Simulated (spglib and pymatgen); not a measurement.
Total pair distribution g(r) of the ideal crystal, all pairs weighted alike, broadened by a Gaussian of σ = 0.08 Å:

```
r (Å) | g(r)
      2.2 |  0.00
      2.3 | # 0.09
      2.4 | ######### 1.03
      2.5 | ############################## 3.43
      2.6 | ############################# 3.28
      2.7 | ########## 1.13
      2.8 | ### 0.38
      2.9 | ## 0.27
      3.0 | ###### 0.66
      3.1 | ###### 0.66
      3.2 | ############### 1.69
      3.3 | ############################ 3.18
      3.4 | ###################### 2.56
      3.5 | ############# 1.52
      3.6 | ###### 0.63
      3.7 | ## 0.23
      3.8 | ## 0.20
      3.9 | # 0.10
      4.0 | #### 0.43
      4.1 | ######## 0.88
      4.2 | ######### 1.07
      4.3 | ############## 1.62
      4.4 | ############## 1.62
      4.5 | ######## 0.90
      4.6 | #### 0.41
      4.7 | ### 0.33
      4.8 | ###### 0.64
      4.9 | ########### 1.30
      5.0 | ########### 1.29
      5.1 | ###### 0.70
      5.2 | ##### 0.61
      5.3 | ########## 1.10
      5.4 | ############ 1.35
      5.5 | ####### 0.82
      5.6 | #### 0.43
      5.7 | ##### 0.59
      5.8 | ########### 1.27
      5.9 | ################ 1.84
      6.0 | ################### 2.23
```

### Question
Pick the candidate that matches the pair distribution.
(A) ZnS, F-43m (No. 216), a = b = c = 5.3874 Å, α = β = γ = 90.00°
(B) ZnS, P6₃mc (No. 186), a = b = 3.8058 Å, c = 6.2380 Å, α = β = 90.00°, γ = 120.00°
(C) La2O3, P-3m1 (No. 164), a = b = 3.9308 Å, c = 6.1120 Å, α = β = 90.00°, γ = 120.00°
(D) LaZn4, Cmcm (No. 63), a = 6.2794 Å, b = 10.1941 Å, c = 6.0511 Å, α = β = γ = 90.00°

### Answer
D, LaZn4, Cmcm (No. 63), a = 6.2794 Å, b = 10.1941 Å, c = 6.0511 Å, α = β = γ = 90.00°

Other candidates: ZnS, DFT-relaxed, Materials Project mp-10695; La2O3, DFT-relaxed, Materials Project mp-1968; ZnS, DFT-relaxed, Materials Project mp-560588.

Structure: Materials Project mp-861620, relaxed with DFT. Worked out with spglib and pymatgen to 0.01 Å.
